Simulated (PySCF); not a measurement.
Gas-phase reaction: C4H8 (trans-2-butene) + 2 CH4 ⇌ 2 C3H8

Energies from PySCF, thermal terms from the rigid-rotor harmonic-oscillator model, ideal gas at 1 bar. 'Table' is the NASA 1993 thermochemical table (part measured, part estimated). † marks an energy on the PBE0/def2-TZVP geometry and frequencies; other levels use their own. MP2 and CCSD(T) freeze the core. 6-31G* has spherical d functions here. All species are closed-shell singlets. MP2 isn't extrapolated to the basis-set limit; its ΔH°(298 K) is -67.4 kJ in def2-SVP and -57.7 kJ in def2-TZVPP. CCSD(T) isn't extrapolated to the basis-set limit. The harmonic model lacks anharmonicity and excited electronic states, which grow with temperature; levels with a mode under 35 cm⁻¹ are left out. Internal rotation in C4H8 (trans-2-butene), C3H8 is treated as a harmonic vibration of one conformer, which makes the entropy rough. The table's entry may be an old estimate for C4H8 (trans-2-butene) (not checked at source).

```tsv
level	ΔH°(298 K), kJ	minus table	ΔG°(2500 K), kJ
table	-49.2	-	265.1
BLYP/def2-TZVP†	-16.1	33.1	292.2
CCSD(T)/def2-SVP†	-60.7	-11.5	247.6
HF/6-31G*	-52.5	-3.3	261.6
HF/def2-TZVP†	-37.4	11.8	270.8
M06-2X/def2-TZVP†	-55.4	-6.2	252.8
MP2/def2-SVP†	-67.4	-18.2	240.8
MP2/def2-TZVPP†	-57.7	-8.5	250.5
PBE/def2-SVP	-61.4	-12.2	249.8
PBE/def2-TZVP†	-46.6	2.6	261.7
LDA/def2-TZVP†	-83.5	-34.3	224.7
ωB97X-V/def2-TZVP†	-64.4	-15.2	243.8
```
